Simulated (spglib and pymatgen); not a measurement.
Space group Amm2 (No. 38); a = 8.2901 Å, b = 5.3931 Å, c = 9.2383 Å, α = 90.00°, β = 90.00°, γ = 90.00°

```json
[
 {"atom": "Zr", "site": "4c", "symmetry": ".m.", "x": "0.2082", "y": "0.0000", "z": "0.3346"},
 {"atom": "Zr", "site": "4c", "symmetry": ".m.", "x": "0.3225", "y": "0.0000", "z": "0.6702"},
 {"atom": "Al", "site": "4c", "symmetry": ".m.", "x": "0.2547", "y": "0.0000", "z": "0.9944"},
 {"atom": "Al", "site": "4d", "symmetry": "m..", "x": "0.0000", "y": "0.2580", "z": "0.0868"},
 {"atom": "Ir", "site": "2a", "symmetry": "mm2", "x": "0.0000", "y": "0.0000", "z": "0.8305"},
 {"atom": "Ir", "site": "4e", "symmetry": "m..", "x": "0.5000", "y": "0.2463", "z": "0.4158"},
 {"atom": "Ir", "site": "2b", "symmetry": "mm2", "x": "0.5000", "y": "0.5000", "z": "0.6662"}
]
```

Task: Compute the powder pattern for Cu Kα radiation (λ = 1.54184 Å).

Result: Simulated powder pattern, Cu Kα, λ = 1.54184 Å (kinematic, ideal powder, no thermal factors, no anomalous dispersion; the 30 strongest lines at most, above 1 %, up to 2θ = 90°):

```
2θ (°)  I/Imax (%)    hkl
------  ----------  -----
10.67          100  (100)
19.21           21  (002)
21.44           40  (200)
21.89           32  (111)
22.03          8.0  (102)
28.83           23  (211)
28.94           10  (202)
34.99          8.7  (120)
37.86           60  (311)
37.94           11  (302)
38.66           29  (022)
39.00           14  (004)
39.88           10  (220)
40.13           69  (213)
40.22           97  (122)
40.55           48  (104)
43.67           23  (400)
44.63           23  (222)
44.93           10  (204)
51.31           15  (322)
62.44           13  (331)
62.92           12  (315)
64.04           18  (233)
69.61           27  (522)
69.75           11  (040)
69.83           14  (504)
70.42           20  (026)
80.90          9.3  (622)
83.92           12  (144)
86.65           14  (426)
```

The structure is the DFT-relaxed one (GGA, GGA+U or r2SCAN) of Materials Project entry mp-1215327. By spglib and pymatgen, symprec 0.01 Å.
